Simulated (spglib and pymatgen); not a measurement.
**Er2CoSi2: one structure**

Space group C2/m (No. 12); a = 10.208 Å, b = 4.122 Å, c = 9.905 Å, α = 90.00°, β = 119.14°, γ = 90.00°

```
atom  site  symmetry       x       y       z
----  ----  --------  ------  ------  ------
Er      4i         m  0.0020  0.0000  0.3287
Er      4i         m  0.1879  0.0000  0.1047
Co      4i         m  0.2723  0.0000  0.6270
Si      4i         m  0.4958  0.0000  0.1250
Si      4i         m  0.3496  0.0000  0.4350
```

Task: Which reflections appear in the electron diffraction pattern down [211]?

Result: one of each Friedel pair, out to 0.90 1/Å (kinematic intensities, thin crystal, no double diffraction; above 0.5 % of the strongest):

```tsv
hkl	g (1/Å)	d (Å)	I (%)
1 -1 -1	0.269	3.723	0.9
1 1 -3	0.392	2.550	100
2 0 -4	0.404	2.476	31
3 -1 -5	0.563	1.777	4.6
1 -3 1	0.754	1.327	2.1
4 -2 -6	0.784	1.276	20
2 2 -6	0.784	1.275	14
3 -3 -3	0.806	1.241	22
4 0 -8	0.808	1.238	9.7
1 3 -5	0.902	1.109	1.5
```

The structure is the DFT-relaxed one (GGA, GGA+U or r2SCAN) of Materials Project entry mp-568728. Worked out with spglib and pymatgen to 0.01 Å.
